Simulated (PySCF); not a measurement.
Gas-phase reaction: InH + 2 OH → InH₃ + O₂

Method: PySCF energies plus ideal-gas RRHO corrections (1 bar). † marks an energy on the PBE0/def2-TZVP geometry and frequencies; other levels use their own. MP2 freezes the core. Open shells (unrestricted): OH (multiplicity 2), O₂ (multiplicity 3); the rest are closed-shell singlets. Spin-orbit splitting is ignored; it lowers the true energy and changes the entropy of OH. In: scalar-relativistic def2 core potential, no spin-orbit coupling. InH, InH₃: computed as isolated molecules; such fragments, hydroxides, amides, oligomers or adducts are transient or little studied in the gas. MP2 isn't extrapolated to the basis-set limit.

```csv
level,"ΔH°(298 K), kJ"
BLYP/def2-TZVP†,-101
HF/def2-TZVP†,[?]
MP2/def2-TZVPP†,-100
PBE0/def2-QZVP†,-96
PBE0/def2-SVP†,[?]
PBE0/def2-TZVP,[?]
r2SCAN/def2-TZVP†,-120
ωB97X-V/def2-TZVP†,[?]
```

Problem. Fill in the missing entries.

Solution. 
- HF/def2-TZVP†, ΔH°(298 K), kJ: 53
- PBE0/def2-SVP†, ΔH°(298 K), kJ: -129
- PBE0/def2-TZVP, ΔH°(298 K), kJ: -106
- ωB97X-V/def2-TZVP†, ΔH°(298 K), kJ: -129
